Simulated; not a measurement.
**What do other settings change for random alloy of the wurtzite AlN-BN line, x = 0.1667 (72 atoms)?**

The cell holds 72 atoms: 30 Al, 36 N and 6 B. Its edges and angles: a = 9.104 Å, b = 9.104 Å, c = 9.776 Å, α = 90.0°, β = 90.0°, γ = 120.0°. It derives from AlN (wurtzite AlN-BN) and BN, repeated 3×3×2. Wurtzite AlN-BN: 72 atoms, 6 of 36 Al sites given to B at random, cell and internal coordinates interpolated linearly between the end members (Vegard's rule); not relaxed, displaced by a Gaussian of 0.02 Å. Lattice constants are starting values near those of PBE.

Geometry: as in the input.

Reference run: Kohn-Sham DFT, PBE, PAW (set soft_2), plane waves, cutoff 750 eV, Γ point, fermi-dirac smearing of 0.025 eV.

| Property | Result |
| --- | --- |
| r.m.s. force component | 1.189 eV/Å |
| gap (highest filled to lowest empty level) | 4.138 eV |
| SCF cycles | 8 |
| time | 8 s on 4 threads of Arm Neoverse V1, shared host |

Q: Estimate how much each variant changes the results, and its time and memory.
- support functions medium
- support functions low
- support functions high
- support functions medium, spacing 0.383 Å
- support functions medium, spacing 0.319 Å
- support functions medium, spacing 0.277 Å
- support functions medium, spacing 0.245 Å
- support functions medium, spacing 0.191 Å
- support functions medium, spacing 0.17 Å

Differences are against the run with plane waves at 750 eV (Kohn-Sham DFT, PBE, PAW (set soft_2), plane waves), whose r.m.s. force component is 1.19 eV/Å. Energies are set beside the reference only for runs with its functional, potentials and electron count. Times are for 4 threads of Arm Neoverse V1, shared host.

```
                                      run  Δ force, r.m.s. (meV/Å)  share of r.m.s. force (%)  Δ energy (meV/atom)  Δ gap (eV)  cycles     time  host memory (GiB)
                                reference                        -                          -                    -           -       8      8 s                1.5
                 support functions medium                    0.363                     0.0305               -0.186      1.0e-4      11     58 s                2.3
                    support functions low                    0.657                     0.0552               -0.186     -3.0e-4      10     54 s                2.3
                   support functions high                    0.107                      0.009               -0.195           0      14  3.3 min                4.3
support functions medium, spacing 0.383 Å                     55.3                       4.65                 30.2     -0.0276      11     33 s                1.5
support functions medium, spacing 0.319 Å                     8.07                      0.679                 6.21     -0.0014      11     36 s                1.6
support functions medium, spacing 0.277 Å                     5.24                      0.440               -0.300     -0.0018      11     43 s                1.8
support functions medium, spacing 0.245 Å                    0.357                       0.03                -0.24      1.0e-4      11     66 s                2.4
support functions medium, spacing 0.191 Å                    0.351                     0.0296               -0.196           0      11     65 s                2.5
 support functions medium, spacing 0.17 Å                    0.349                     0.0294               -0.196           0      11     82 s                3.0
```

Among numerical settings the force difference runs from 0.11 meV/Å (support functions high) to 55 meV/Å (support functions medium, spacing 0.383 Å). At 72 atoms the fastest of the runs at a preset level, support functions low, takes 6.7 times the time of plane waves, in 10 SCF cycles against 8. Differences between support functions and plane waves include what basis error the plane-wave run still has. As the typed spacing goes from 0.17 to 0.383 Å, the force difference goes from 0.35 to 55 meV/Å, while the time lies between 33 s and 82 s. 

[Logs are printed without paths, hosts, clocks, repeated set-up lines and the standing remarks that a program may print on its own settings, such as how far it seeks lower states.]

[Hosts, paths, dates, database ids (printed as entryN), source tags and the programs' standing remarks are cut or masked in the printed files.]
